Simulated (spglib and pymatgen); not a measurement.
# Ti6Be15Cu8 in Fm-3m

Space group Fm-3m (No. 225); a = 10.704 Å, b = 10.704 Å, c = 10.704 Å, α = 90.00°, β = 90.00°, γ = 90.00°

```tsv
atom	site	symmetry	x	y	z
Ti	24e	4m.m	0.0000	0.0000	0.3026
Be	32f	.3m	0.3265	0.3265	0.3265
Be	24d	m.mm	0.0000	0.2500	0.2500
Be	4a	m-3m	0.0000	0.0000	0.0000
Cu	32f	.3m	0.1220	0.1220	0.1220
```

**Question.** What layers does a cut along (110) meet, and what is the surface unit cell?

**Answer.** Surface mesh 7.569 Å × 10.704 Å, angle 90.0°, area 81.02 Å². The stacking repeats (up to a lateral shift) every 3.785 Å. Layers (atoms within 0.1 Å grouped), per mesh:

```csv
layer,height (Å),atoms,gap to next (Å)
1,0.00,Be2,0.34
2,0.34,Ti2,0.40
3,0.73,Cu4 Be4,0.40
4,1.13,Ti2,0.34
5,1.47,Be2,1.16
6,2.63,Be7 Cu4 Ti2,1.16
```

Coordinates from mp-1208242 of the Materials Project (computed, not measured). Analysis: spglib and pymatgen, 0.01 Å.
